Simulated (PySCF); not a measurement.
Gas-phase reaction: 2 Ga(OH)₃ + Cl₂ → 2 GaH₂Cl + H₂O + 5 O

Method: PySCF energies (xtb for GFN2) plus ideal-gas RRHO corrections (1 bar). † marks an energy on the PBE0/def2-TZVP geometry and frequencies; other levels use their own. Open shells (unrestricted): O (multiplicity 3, electronic degeneracy 9); the rest are closed-shell singlets. GFN2 has no spin-polarisation term. Spin-orbit splitting is ignored; it lowers the true energy and changes the entropy of O. B3LYP is the form with VWN-RPA correlation. Ga: all electrons, no relativistic terms. Ga(OH)₃, GaH₂Cl: computed as isolated molecules; such fragments, hydroxides, amides, oligomers or adducts are transient or little studied in the gas. The harmonic model lacks anharmonicity and excited electronic states, which grow with temperature; levels with a mode under 35 cm⁻¹ are left out.

ΔH° and ΔS° at 298 K: B3LYP/def2-TZVP† 2247 kJ, 671 J/K; BLYP/def2-TZVP† 2331 kJ, 671 J/K; GFN2-xTB 4110 kJ, 661 J/K; PBE/def2-SVP 2427 kJ, 664 J/K; PBE0/def2-QZVP† 2283 kJ, 671 J/K.

Question: With the heat capacities included, give log10 K (1 bar) at 500, 1000, 1400, 1800, 2500 K from B3LYP/def2-TZVP†, BLYP/def2-TZVP†, GFN2-xTB, PBE/def2-SVP, PBE0/def2-QZVP†.

Answer: 
```csv
T (K),B3LYP/def2-TZVP†,BLYP/def2-TZVP†,GFN2-xTB,PBE/def2-SVP,PBE0/def2-QZVP†
500,-199.6,-208.4,-394.8,-218.8,-203.4
1000,-82.2,-86.6,-180.2,-92.0,-84.1
1400,-48.7,-51.9,-119.0,-55.9,-50.1
1800,-30.2,-32.6,-85.0,-35.8,-31.2
2500,-12.0,-13.8,-51.7,-16.2,-12.8
```
